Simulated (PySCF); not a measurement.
CH6FGaO, neutral, multiplicity 1. Atoms are numbered in the order given.

```xyz
10

Ga    -0.8356     0.0574    -0.0756
H     -1.3230    -0.0358     1.4086
H     -1.4610    -0.5517    -1.3796
F      0.1452     1.5262    -0.3952
C      2.0171    -0.5501     0.7063
O      0.9109    -1.1366    -0.0167
H      2.8955    -1.2059     0.6247
H      1.6961    -0.4923     1.7532
H      2.2226     0.4604     0.3278
H      1.1773    -1.2978    -0.9372
```
Charge 0, spin multiplicity 1.

Geometry optimised at TPSSh-D3(BJ)/def2-SVP. The structure was generated by enumeration; whether it is a known compound was not checked.

Level of theory: PySCF with PBE/def2-TZVP.

Atomic charges (e):

```json
[
 {"atom": "Ga1", "meta-Löwdin": "0.48", "IAO": "[?]"},
 {"atom": "H2", "meta-Löwdin": "-0.08", "IAO": "-0.15"},
 {"atom": "H3", "meta-Löwdin": "-0.09", "IAO": "-0.15"},
 {"atom": "F4", "meta-Löwdin": "-0.53", "IAO": "[?]"},
 {"atom": "C5", "meta-Löwdin": "-0.15", "IAO": "-0.23"},
 {"atom": "O6", "meta-Löwdin": "-0.41", "IAO": "-0.43"},
 {"atom": "H7", "meta-Löwdin": "0.13", "IAO": "0.16"},
 {"atom": "H8", "meta-Löwdin": "0.15", "IAO": "0.17"},
 {"atom": "H9", "meta-Löwdin": "0.14", "IAO": "0.17"},
 {"atom": "H10", "meta-Löwdin": "0.36", "IAO": "[?]"}
]
```

Task: What belongs in the gaps? (An estimate is asked for; the answer gives what the named calculation found.)

Result: 
- Ga1, IAO: 0.64
- F4, IAO: -0.56
- H10, IAO: 0.38
